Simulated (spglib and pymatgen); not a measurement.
Consider the following.

```
CELL_PARAMETERS angstrom
      7.63890     0.00000     0.00000
     -3.81945     6.61548     0.00000
      0.00000     0.00000     4.02832
ATOMIC_POSITIONS crystal
  Pr 0.41388 0.00000 0.50000
  Pr 0.58612 0.58612 0.50000
  Pr 0.00000 0.41388 0.50000
  Cd 0.75614 0.00000 0.00000
  Cd 0.24386 0.24386 0.00000
  Cd 0.00000 0.75614 0.00000
  Cu 0.33333 0.66667 0.00000
  Cu 0.66667 0.33333 0.00000
  Cu 0.00000 0.00000 0.50000
```

Q: What is the symmetry of this crystal? Give space group, standard cell and sites.

A: Hexagonal, point group -6m2, Pearson symbol hP9; the primitive cell holds 9 atoms. Sites, in one of the equivalent choices of origin:

Space group P-62m (No. 189); a = b = 7.639 Å, c = 4.028 Å, α = β = 90.00°, γ = 120.00°

| atom | site | symmetry | x | y | z |
|---|---|---|---|---|---|
| Pr | 3g | m2m | 0.5861 | 0.5861 | 0.5000 |
| Cd | 3f | m2m | 0.2439 | 0.2439 | 0.0000 |
| Cu | 2c | -6.. | 0.3333 | 0.6667 | 0.0000 |
| Cu | 1b | -62m | 0.0000 | 0.0000 | 0.5000 |

Coordinates from mp-1084809 of the Materials Project (computed, not measured). By spglib and pymatgen, symprec 0.01 Å.
